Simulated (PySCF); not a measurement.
Gas-phase reaction: 3 Br2 + 2 BF3 = 2 BBr3 + 3 F2

Computed with PySCF (xtb for GFN2) and rigid-rotor harmonic-oscillator thermochemistry at 1 bar. † marks an energy on the PBE0/def2-TZVP geometry and frequencies; other levels use their own. CCSD(T) freezes the core. All species are closed-shell singlets. B3LYP is the form with VWN-RPA correlation. Br: all electrons, no relativistic terms. CCSD(T) isn't extrapolated to the basis-set limit.

```
level                ΔH°(298 K), kJ
-------------------  --------------
B3LYP/def2-TZVP†                  ?
CCSD(T)/def2-SVP†              1713
CCSD(T)/def2-TZVPP†               ?
GFN2-xTB                       1478
PBE/def2-SVP                   1653
PBE/def2-TZVP†                    ?
PBE0/def2-TZVP                 1736
r2SCAN/def2-TZVP†                 ?
ωB97X-V/def2-TZVP†             1728
```

### Question
Fill in the missing entries.

### Answer

- B3LYP/def2-TZVP†, ΔH°(298 K), kJ: 1785
- CCSD(T)/def2-TZVPP†, ΔH°(298 K), kJ: 1725
- PBE/def2-TZVP†, ΔH°(298 K), kJ: 1657
- r2SCAN/def2-TZVP†, ΔH°(298 K), kJ: 1719
